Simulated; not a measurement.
We look at the formation energy of the neutral V_N in ZrN (rock salt, Fm-3m). Reaction: 8 ZrN (rock salt) → cell A + 1/2 N2 (gas).

Cell A: a supercell of 16 sites of ZrN (rock salt, Fm-3m) with one empty N site amid 6 Zr; partly filled levels (a metallic host or states in the gap) with PBE; an odd number of electrons; spin state with PBE: no moments, k-point mesh 6×6×6.
```xyz
15
Lattice="6.4972 0.0000 0.0000 3.2486 5.6267 0.0000 3.2486 1.8756 5.3049" Properties=species:S:1:pos:R:3 pbc="T T T"
Zr     3.2486     1.8756     1.3262
Zr     4.9081     2.8337     3.9500
N      1.6243     0.9378     2.6525
Zr     4.9081     4.6686     1.3550
N      1.6243     2.8134     0.0000
Zr     6.4972     5.5861     3.9500
N      9.7458     3.7512     2.6525
Zr     6.4972     1.9162     1.3550
N      3.2486     0.0000     0.0000
Zr     8.0863     2.8337     3.9500
N      8.1215     6.5645     2.6525
Zr     8.0863     4.6686     1.3550
N      4.8729     2.8134     0.0000
Zr     9.7458     5.6267     3.9787
N      6.4972     3.7511     2.6525
```

Reference: ZrN (rock salt, Fm-3m), 16 atoms in the cell, the relaxed perfect crystal repeated, atoms not moved again, k-point mesh 6×6×6 on the run's own vectors.

Reference: an isolated N2 molecule (singlet) in a box of 11 × 11 × 13 Å.

Plane-wave PAW calculations with the program, its default PAW set, cutoff 420 eV, 500 eV for r2SCAN. The structures are at rest with PBE, within the held lattices; other levels are single points on them. Neutral cells; Fermi-Dirac smearing of at most 0.05 eV in the solids, energies taken to zero width. The lattices are those relaxed with PBE, so at other levels the solids can be strained, which adds to the spread. A dispersion term (D3(BJ), or D4 for r2SCAN) was computed beside these levels and is taken off wherever the name lacks it. Nuclei at rest; no vibrational terms. The structures are the rest points that the relaxations reached, not proven lowest. Values are for these cell sizes. The cell is small for its defects, so this is an ordered compound on the host's lattice rather than an isolated defect. The value holds for the reservoirs listed; other chemical potentials shift it. Cell A has symmetry Fm-3m within 0.02 Å and got no random move, so less symmetric positions, which may lie lower, weren't tried.

Problem. Estimate the value that PBE returns for this input.

Solution. 3.14 eV, for 8 ZrN (rock salt) → cell A + 1/2 N2 (gas).

Problem. List the value at the remaining levels and say how far they part.

Solution. 
| Functional | value (eV) | less PBE |
|---|---|---|
| r2SCAN | 3.64 | 0.50 |

The levels shown span 0.50 eV, from PBE (3.14) to r2SCAN (3.64).
